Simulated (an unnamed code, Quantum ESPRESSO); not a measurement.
**Si1-xGex: cell size against composition**

Does the cell follow a straight line between the end members?

Calculated with the unnamed code, PBEsol, PAW files of the set soft_1, cutoff 600 eV, Fermi–Dirac smearing 0.02 eV, k-mesh 4×4×4, no spin polarisation, no spin-orbit coupling.

Each composition is one ordered cell of the diamond structure with 16 sites to fill (x is the share of Ge on the Si sites), chosen so that its near-neighbour pairs are as close to random as the cell allows, with cell and atoms relaxed. The cell at x = 0.125: a = 7.7201 Å, b = 7.7201 Å, c = 7.7213 Å, α = 60.00°, β = 60.00°, γ = 60.00°.

```
atom       x       y       z
  Ge  0.7500  0.2500  0.2500
  Ge  0.7500  0.2500  0.7500
  Si  0.2501  0.2500  0.2500
  Si  0.3709  0.3765  0.3763
  Si  0.2501  0.2500  0.7500
  Si  0.3709  0.3765  0.8763
  Si  0.2500  0.7500  0.2500
  Si  0.3749  0.8749  0.3751
  Si  0.2500  0.7500  0.7500
  Si  0.3749  0.8749  0.8751
  Si  0.8777  0.3777  0.3723
  Si  0.8777  0.3777  0.8723
  Si  0.7500  0.7501  0.2500
  Si  0.8765  0.8709  0.3763
  Si  0.7500  0.7501  0.7500
  Si  0.8765  0.8709  0.8763
```

```
    x  formula  space group  volume for each atom (Å³)
    0       Si        Fd-3m                     20.052
0.125    Si7Ge         Amm2                     20.336
 0.25    Si3Ge           Cm                     20.638
  0.5     SiGe         Ama2                     21.292
0.625   Si3Ge5           Cm                     21.640
 0.75    SiGe3           Cm                     22.012
0.875    SiGe7         Amm2                     22.401
    1       Ge        Fd-3m                     22.857
```

**Question.** Fit the trend and give the value at x = 0.375, a row left out above.

The law is y = (1 − x) y0 + x y1 − b x(1 − x). With w = x(1 − x) and δ the distance of each inner row from the straight line, b = −Σδw/Σw².

```csv
x,w,δ
0.125,0.1094,−0.067
0.25,0.1875,−0.115
0.5,0.2500,−0.162
0.625,0.2344,−0.165
0.75,0.1875,−0.144
0.875,0.1094,−0.105
```

Σδw = −0.1467 and Σw² = 0.2117, so b = 0.693 Å³. At x = 0.375 the law gives 20.941 Å³. The run itself gives 20.953 Å³, so the estimate misses by 0.012 Å³; the fitted rows themselves lie up to 0.030 Å³ off the law.

At x = 0.5 the bowing term is 0.81 % of the value there, against 14.0 % between the ends, so the straight line needs the correction.

One small ordered cell stands for each composition, so a random alloy may differ.

The same fit over all rows at other levels or in other programs gives b = 0.555 Å³ with r2SCAN (unnamed code) and 0.651 Å³ with PBEsol (Quantum ESPRESSO, GBRV).

Measured cost of this study's runs, whether or not they are used above (16 atoms, k-mesh 4×4×4), on shared hosts:

| program | run | level | formula | cutoff | hardware | runs | wall time |
| --- | --- | --- | --- | --- | --- | --- | --- |
| unnamed code | cell relaxation and bands | PBEsol | Si; Si5Ge3; SiGe3 | 600 eV | 4 threads of Arm Neoverse V1 | 3 | 26 s to 4.8 min each |
| unnamed code | cell relaxation and bands | PBEsol | Si7Ge; SiGe; Si3Ge5 | 600 eV | 4 threads of Arm Neoverse N1 | 3 | 2.3 to 7.5 min each |
| unnamed code | cell relaxation and bands | PBEsol | Si3Ge | 600 eV | 4 threads of Intel Xeon at 2.80GHz (Skylake/Cascade Lake) | 1 | 96 s |
| unnamed code | cell relaxation and bands | PBEsol | SiGe7 | 600 eV | 4 threads of Intel Xeon Platinum 8375C at 2.90GHz (Ice Lake) | 1 | 2.1 min |
| unnamed code | cell relaxation | PBEsol | Ge | 600 eV | 4 threads of Arm Neoverse N1 | 1 | 75 s |
| unnamed code | cell relaxation and bands | r2SCAN | various | 600 eV | 4 threads of Arm Neoverse V1 | 5 | 53 s to 7.4 min each |
| unnamed code | cell relaxation and bands | r2SCAN | various | 600 eV | 4 threads of Arm Neoverse V2 | 4 | 88 s to 5.9 min each |

[Logs are printed without paths, hosts, clocks, repeated set-up lines and the standing remarks that a program may print on its own settings, such as how far it seeks lower states.]

[This study's Quantum ESPRESSO runs used version 7.5.]
